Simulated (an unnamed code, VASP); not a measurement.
## Cross-check of SnGeSe2 between VASP and the unnamed code

Wanted: the spread between two codes on one cell, functional and k mesh. Of the first pair: The structure shown is the start of the unnamed-code relaxation below; VASP solves that cell, so the two are compared at the walk's first step.

Calculated with the unnamed code; plane waves, with VASP 6.6.1 beside it; revPBE.

## 1. The starting structure

The cell holds 4 atoms: 1 Sn, 2 Se and 1 Ge. Its edges and angles: a = 4.536 Å, b = 3.956 Å, c = 29.566 Å, α = 90.0°, β = 90.0°, γ = 90.0°. As first built, before any earlier steps moved the atoms or strained the cell (in the runner's words): the Ge of the upper face replaced by Sn in a single layer of GeSe. Vacuum lies along c. The height across the vacuum is the one that the program set for its solve, not the one typed.

## 2. The unnamed code: relaxation, revPBE

The unnamed code runs on its default PAW (the set named soft_2) files.

The two programs are compared at the cell with which this relaxation starts, whose forces are those of its first step.

input.yaml

```yaml
crystal:
  lattice:
    - [4.5360375, 0.0, 0.0]
    - [0.0, 3.9560875, 0.0]
    - [0.0, 0.0, 18.78382]
  atoms:
    - { symbol: Sn, position: [0.891, 0.0, 0.57674141] }
    - { symbol: Se, position: [0.0, 0.0, 0.43932074] }
    - { symbol: Se, position: [0.5, 0.5, 0.56067926] }
    - { symbol: Ge, position: [0.391, 0.5, 0.42325859] }
  periodic: [true, true, false]
kpoints:
  mp_grid: { grid: [5, 6, 1] }
scf:
  occupations: { method: fermi_dirac, width: 0.05 }
hamiltonian:
  xc: revpbe
output:
  forces: true
  stress: true
  write_density: true
  write_potential: true
  elf: true
  volumetric_format: npy
relax:
  f_tol: 0.02
  max_steps: 50
  cell: {}
```

Launch:

```sh
$ dft run input.yaml --threads 1 --pin off --max-ram 4096MiB --backend cpu --events-out ev --progress --plain --runs-dir out
```

Numbers of over 12 decimals in the logs are rounded to 6 here.

The log of the run:

```text
Warning: crystal.periodic: the lattice vector that does not repeat stood 0.000° off the slab's normal, 18.784 Å along it as the deck builds it. The run solves the slab on a vector along the normal, 29.566 Å long, with every atom where it was (on the deck's vector they left 15.90 Å outside them, and the widest stretch free of ions among them is 2.28 Å). A fractional position that the run reports is one of the run's ce [...]
crystal.periodic: the lattice vector that does not repeat stood 0.000° off the slab's normal, 18.784 Å along it as the deck builds it. The run solves the slab on a vector along the normal, 29.566 Å long, with every atom where it was (on the deck's vector they left 15.90 Å outside them, and the widest stretch free of ions among them is 2.28 Å). A fractional position that the run reports is one of the run's cell, which [...]
Engine: dft, aarch64-unknown-linux-gnu
Pseudopotentials: kind: paw
Pseudopotential: Sn, paw, valence charge 14, recommended cutoff 420 eV (normal), Sn.paw
Pseudopotential: Se, paw, valence charge 16, recommended cutoff 420 eV (normal), Se.paw
Pseudopotential: Ge, paw, valence charge 14, recommended cutoff 420 eV (normal), Ge.paw
Functional definition: revPBE
  parameter kappa = 1.245
  parameter beta = 0.066725
  exchange = pbe_x(kappa = kappa, mu = beta*pi^2/3)
  correlation = pbe_c(beta = beta)
Crystal: 4 atoms, lattice volume = 530.560 Å³
Basis set: ecut = 420 eV, 10409 PW (Γ), exchange–correlation on 64×54×400 points (8 copies of the dense FFT grid, shifted against one another)
Bands: 36, of which v1, the nominal top of the filled ones, is band 30 counted from 1 (29 counted from 0)
Symmetry: 2 space group operations
Space group: Pm (ITA 6), of the structure as read, at distance tolerance 8.1e-5 Å
k-points: 12 of 30 (time reversal used)
Non-local potential: Sn, projectors of the file, l = 0: 2, l = 1: 2, l = 2: 2, l = 3: 2
Non-local potential: Se, projectors of the file, l = 0: 2, l = 1: 2, l = 2: 3, l = 3: 1
Non-local potential: Ge, projectors of the file, l = 0: 2, l = 1: 2, l = 2: 3, l = 3: 1
PAW form: soft (Blöchl's): semilocal exchange-correlation on the pseudo side does not see the compensation charge
PAW frozen core: Sn, regenerated for the run's functional, and the local potential with it (the file was generated under x = pbe(κ = 0.804, μ = 0.219515), c = pbe(β = 0.066725))
PAW frozen core: Se, regenerated for the run's functional, and the local potential with it (the file was generated under x = pbe(κ = 0.804, μ = 0.219515), c = pbe(β = 0.066725))
PAW frozen core: Ge, regenerated for the run's functional, and the local potential with it (the file was generated under x = pbe(κ = 0.804, μ = 0.219515), c = pbe(β = 0.066725))
[...]
Initial wavefunctions: pseudopotential atomic-orbital guess (no wavefunctions were taken with the density)
iter 1 solved again at ethr=7.26e-7 eV; its pass at ethr=3.10e-3 eV (dr2=4.35e-4 eV) is discarded
SCF iter   1: F=—  HF=-21277.377505 eV  |F-HF|=—  |Δ(HF+E_count)|=         —  Δρ=4.43e-4  dr2=7.33e-5  ethr=7.26e-7  ⟨swp⟩=6.0  Hψ=3779  notcnv=0
preconditioner: auto → Resta (q_TF=auto, 1.878 Å⁻¹)  ε∞=1.7  [insulator: Δε(μ)=1.199 eV  Ē_g=8.403 eV  σ=0.050 eV  W_gap=1.00  n_scr=64 (ndim 8)  ℏωp=7.0 eV  f_vac=0.773  D(μ)=0.00/eV (n_scr^D=0)  ε∞_Penn≈1.7  vacuum switching on, ρ_ref=5.1e-3 e/Å³]
SCF iter   2: F=—  HF=-21277.408612 eV  |F-HF|=—  |Δ(HF+E_count)|=   3.11e-2  Δρ=2.21e-4  dr2=1.42e-5  ethr=1.22e-7  ⟨swp⟩=3.4  Hψ=773  notcnv=0  defer=1
SCF iter   3: F=—  HF=-21277.419566 eV  |F-HF|=—  |Δ(HF+E_count)|=   1.10e-2  Δρ=1.14e-4  dr2=6.40e-6  ethr=2.37e-8  ⟨swp⟩=3.9  Hψ=736  notcnv=0  defer=2
SCF iter   4: F=—  HF=-21277.424481 eV  |F-HF|=—  |Δ(HF+E_count)|=   4.91e-3  Δρ=3.98e-5  dr2=1.25e-5  ethr=1.07e-8  ⟨swp⟩=3.1  Hψ=650  notcnv=0  defer=3
SCF iter   5: F=—  HF=-21277.425043 eV  |F-HF|=—  |Δ(HF+E_count)|=   5.63e-4  Δρ=2.40e-5  dr2=7.68e-6  ethr=1.07e-8  ⟨swp⟩=2.3  Hψ=516  notcnv=0  defer=3
SCF iter   6: F=—  HF=-21277.425350 eV  |F-HF|=—  |Δ(HF+E_count)|=   3.07e-4  Δρ=8.71e-6  dr2=8.43e-7  ethr=1.07e-8  ⟨swp⟩=2.4  Hψ=507  notcnv=0  defer=3
SCF iter   7: F=—  HF=-21277.425433 eV  |F-HF|=—  |Δ(HF+E_count)|=   8.30e-5  Δρ=1.74e-6  dr2=2.93e-8  ethr=1.41e-9  ⟨swp⟩=3.0  Hψ=579  notcnv=0  defer=3
SCF iter   8: F=—  HF=-21277.425439 eV  |F-HF|=—  |Δ(HF+E_count)|=   5.92e-6  Δρ=4.56e-7  dr2=1.02e-9  ethr=4.89e-11  ⟨swp⟩=3.2  Hψ=644  notcnv=0  defer=3
SCF iter   9: F=—  HF=-21277.425439 eV  |F-HF|=—  |Δ(HF+E_count)|=   3.00e-7  Δρ=1.66e-7  dr2=2.62e-10  ethr=1.70e-12  ⟨swp⟩=3.0  Hψ=878  notcnv=0  defer=3
SCF iter  10: F=-21277.425439 eV  HF=-21277.425439 eV  |F-HF|=2.67e-8  |Δ(HF+E_count)|=   2.02e-8  Δρ=5.18e-8  dr2=1.38e-11  ethr=1.00e-12  ⟨swp⟩=13.2  Hψ=3111  notcnv=0
SCF 7 converged in 10 iterations: F = -21277.425439 eV  dr2 = 1.38e-11
relax step   7: F+E_penalty+E_count = -21277.42543936 eV  Δ(F+E_penalty+E_count) = -8.800e-4 eV  max|allowed force component| = 2.240e-3 eV/Å  Δτ_max = 0.0000 Å  P = +0.011 N/m  Ω = 564.060 Å³  fix = [c, alpha, beta]  reactions: c -0.000 N/m; beta -0.000 N/m/rad  stress off target by 2.36e-2 N/m on what of the cell is left free  SCF on the basis re-selected at this cell (its energy is not comparable with the rows above)  (10 SCF iters)
basis re-selected at this cell: Δ(F+E_penalty+E_count) = -8.800e-4 eV, ΔP = -0.001 N/m vs the last step (what re-selecting the basis moved, of the pressure what is left beyond the Pulay correction that the steps carried, after the strain that the cell walked since its last selection, with what the two solves' SCF thresholds leave and, on support functions, any second-order correction that the steps lacked; it is no measure of the basis error at this ecutwfc). The dense FFT grid was sized anew with the basis: this SCF ran on 32×30×200 points, the steps before it on 32×27×200, so part of this shift can come from that change (see relax.cell in the input reference). [rest of the remark cut]
WARN: The input density's exchange-correlation potential varies sharply where the density is thin. Do not read a vacuum level from v_tot or v_xc, or from such a field of the output density. On a cell that repeats whose density bears no net charge and no dipole along the vacuum's axis use v_es (v_loc + v_h of the components); under efield.dipole_correction with no amplitude use v_es + v_field, which holds any external [...]
SCF converged after 10 iterations
Free energy (F): -21277.425439 eV
Harris-Foulkes:  -21277.425439 eV  (|F-HF|=2.67e-8)
Internal energy: -21277.425439 eV  (E = F + TS)
E sigma→0 (E₀):  -21277.425439 eV
Entropy (-TS):   -0.000001 eV (-0.000 meV/atom)
Fermi energy:    -4.040372 eV
--- Per-component energies (eV) ---
  E_band       = -1777.152744
  E_kinetic    = 528.306047
  E_local      = -107576.306876  (includes V_loc(G=0)·N_el)
  E_nonlocal   = -813.734199
  E_hartree    = 53325.026956
  E_xc         = -666.006107
  E_vxc        = -353.550837  (∫ρ·V_xc dr)
  E_paw        = -9987.999331  (= ΣΔE_a)
  E_vpaw       = -211.919710  (= ΣTr[D̂ρ^β])
  E_aug_tail   = -0.000860  (compensation charges beyond the density's cutoff)
  E_ewald      = 43913.795321
  E_core_change = -0.506389  (= ΣΔE_core)
  E_smearing   = -0.000001  (= −TS)
  E_closure    = 0.000000  (closes the sum)
  Σ components = -21277.425439   (vs F -21277.425439, Δ=0.00e0)
--- Forces (eV/Å), atoms counted from 1 ---
  atom   1  Sn     0.00092839     0.00000000     0.00223996
  atom   2  Se    -0.00045670    -0.00000000     0.00074454
  atom   3  Se    -0.00004234    -0.00000000    -0.00099451
  atom   4  Ge    -0.00042853     0.00000000    -0.00198989
  max |Σ_I F_I| component: 8.18e-7 eV/Å
--- 2D stress c σ (N/m, compression-positive) ---
        0.023558      -0.000000      -0.000000
       -0.000000      -0.001451      -0.000000
       -0.000000      -0.000000      -0.000000
  P = ½ c Tr σ = 0.0111 N/m
--- Band table (eV; the first three rows and the last of 12) ---
  k-point 0: bands = [... 26 lower, -7.3018, -6.0898, -6.0485, -4.9782, -2.9290, -2.0881, -1.0414, -0.7016, ... 2 higher]
  k-point 1: bands = [... 26 lower, -7.2851, -6.2656, -5.7107, -5.0790, -2.7914, -1.8916, -1.5721, -0.9981, ... 2 higher]
  k-point 2: bands = [... 26 lower, -6.8903, -6.2916, -5.4052, -5.3530, -3.1188, -2.3916, -2.1489, -1.8606, ... 2 higher]
  k-point 11: bands = [... 26 lower, -7.6814, -7.4793, -5.9845, -5.9057, -1.5160, -1.4249, -0.4883, -0.2877, ... 2 higher]
  the weakly bound empty levels are not read free of the cell's end (no_gap_told)
--- Relaxed structure (6 steps of the walk, 6 accepted, 1 SCFs on fresh bases) ---
  F+E_penalty+E_count = -21277.42543936 eV   max|allowed force component| = 2.240e-3 eV/Å   (the final SCF, on the basis selected at the relaxed cell)
  cell:  # Å, volume = 564.0598 Å³
    - [4.654168, 0, 0]
    - [0, 4.099120, 0]
    - [0, 0, 29.565987]
  atoms:
    - { symbol: Sn, position: [0.900967, 1.6760897195556472e-18, 0.364394] }
    - { symbol: Se, position: [0.014098, 4.6218870556513044e-18, 0.273538] }
    - { symbol: Se, position: [0.483540, 0.500000, 0.358951] }
    - { symbol: Ge, position: [0.383394, 0.500000, 0.273754] }
```

It took 2.1 min on 1 thread of Arm Neoverse V2, shared host.

## 3. VASP: single point, revPBE, start cell, pair 1

The same cell, functional, mesh and smearing now go to VASP, with its own data sets.

Lines of VASP's logs that name or quote its potential files are left out.

INCAR

```
SYSTEM = SnGeSe2
PREC = Accurate
ENCUT = 410
EDIFF = 1E-06
NELM = 120
ISMEAR = -1
SIGMA = 0.05
LREAL = .FALSE.
ALGO = Normal
GGA = RE
NBANDS = 26
LORBIT = 11
LWAVE = .FALSE.
LCHARG = .FALSE.
ISIF = 2
LDIPOL = .TRUE.
IDIPOL = 3
DIPOL = 0.5 0.5 0.318
LVHAR = .TRUE.
LASPH = .TRUE.
GGA_COMPAT = .FALSE.
EFERMI = MIDGAP
NELMDL = -8
```

POSCAR

```
SnGeSe2
1.0
    4.5360370000      0.0000000000      0.0000000000
    0.0000000000      3.9560880000      0.0000000000
    0.0000000000      0.0000000000     29.5659870000
Sn Se Ge
1 2 1
Direct
    0.8910000073      0.0000000000      0.3664145222
    0.0000000000      0.0000000000      0.2791086257
    0.5000001102      0.5000000000      0.3562099246
    0.3910001175      0.5000000000      0.2689040281
```

KPOINTS

```
Automatic mesh
0
Gamma
5 6 1
0 0 0
```

PAW data sets: Sn_d, Se and Ge_d (PBE family, release 64).

Launch:

```sh
$ mpirun -np 1 vasp_std
```

The log of the run:

```text
[banner, memory and clock lines left out]
running    1 mpi-ranks, on    1 nodes
 distrk:  each k-point on    1 cores,    1 groups
 distr:  one band on    1 cores,    1 groups

 POSCAR found type information on POSCAR SnSeGe
 POSCAR found :  3 types and       4 ions
|                                                                             |
|               ----> ADVICE to this user running VASP <----                  |
|                                                                             |
|     You enforced a specific xc type in the INCAR file but a different       |
|     [... a line on the potential file left out ...]
|     I HOPE YOU KNOW WHAT YOU ARE DOING!                                     |
|                                                                             |

 LDA part: xc-table for (Slater+PW92), standard interpolation
 POSCAR, INCAR and KPOINTS ok, starting setup
 FFT: planning ... GRIDC
 FFT: planning ... GRID_SOFT
 FFT: planning ... GRID
 WAVECAR not read
 entering main loop
       N       E                     dE             d eps       ncg     rms          rms(c)
DAV:   1     0.257136142600E+03    0.25714E+03   -0.15894E+04   768   0.112E+03
DAV:   2     0.212999227627E+02   -0.23584E+03   -0.23104E+03   772   0.251E+02
DAV:   3    -0.143773333016E+02   -0.35677E+02   -0.35307E+02   906   0.115E+02
DAV:   4    -0.155982913481E+02   -0.12210E+01   -0.12174E+01   774   0.264E+01
DAV:   5    -0.156337516064E+02   -0.35460E-01   -0.35399E-01   890   0.418E+00
DAV:   6    -0.156350400991E+02   -0.12885E-02   -0.12884E-02   938   0.627E-01
DAV:   7    -0.156350608696E+02   -0.20771E-04   -0.20770E-04   898   0.748E-02
DAV:   8    -0.156350614032E+02   -0.53357E-06   -0.53384E-06   900   0.132E-02    0.496E+00
DAV:   9    -0.152876652943E+02    0.34740E+00   -0.10101E+00   836   0.502E+00    0.310E+00
DAV:  10    -0.152770839186E+02    0.10581E-01   -0.27409E-01   772   0.238E+00    0.105E+00
DAV:  11    -0.152698454904E+02    0.72384E-02   -0.35165E-02   772   0.128E+00    0.206E-01
DAV:  12    -0.152679378502E+02    0.19076E-02   -0.47732E-03   780   0.504E-01    0.104E-01
DAV:  13    -0.152662745607E+02    0.16633E-02   -0.12787E-03   866   0.168E-01    0.520E-02
DAV:  14    -0.152652982369E+02    0.97632E-03   -0.55585E-04   864   0.881E-02    0.290E-02
[...]
DAV:  20    -0.152645914028E+02   -0.67051E-04   -0.43321E-06   636   0.524E-03    0.961E-04
DAV:  21    -0.152646262384E+02   -0.34836E-04   -0.11125E-06   602   0.290E-03    0.824E-04
DAV:  22    -0.152646573939E+02   -0.31155E-04   -0.19557E-06   562   0.303E-03    0.484E-04
DAV:  23    -0.152646607221E+02   -0.33282E-05   -0.29970E-08   590   0.890E-04    0.328E-04
DAV:  24    -0.152646712544E+02   -0.10532E-04   -0.50778E-07   524   0.146E-03    0.133E-04
DAV:  25    -0.152646726383E+02   -0.13839E-05   -0.24035E-08   596   0.561E-04    0.935E-05
DAV:  26    -0.152646737278E+02   -0.10895E-05   -0.11311E-08   498   0.395E-04    0.329E-05
DAV:  27    -0.152646741130E+02   -0.38519E-06   -0.54392E-09   512   0.285E-04
   1 F= -.15264674E+02 E0= -.15264674E+02  d E =-.553299E-06
```

(Continued in part 2 of 2.)

[Lines on the potential files, build, host, timing and source positions are cut from VASP's logs without a mark.]

[Logs are printed without paths, hosts, clocks, repeated set-up lines and the standing remarks that a program may print on its own settings, such as how far it seeks lower states.]

[Hosts, paths, dates, database ids (printed as entryN), source tags and the programs' standing remarks are cut or masked in the printed files.]

[VASP runs that did not converge can be left out without a line of their own.]
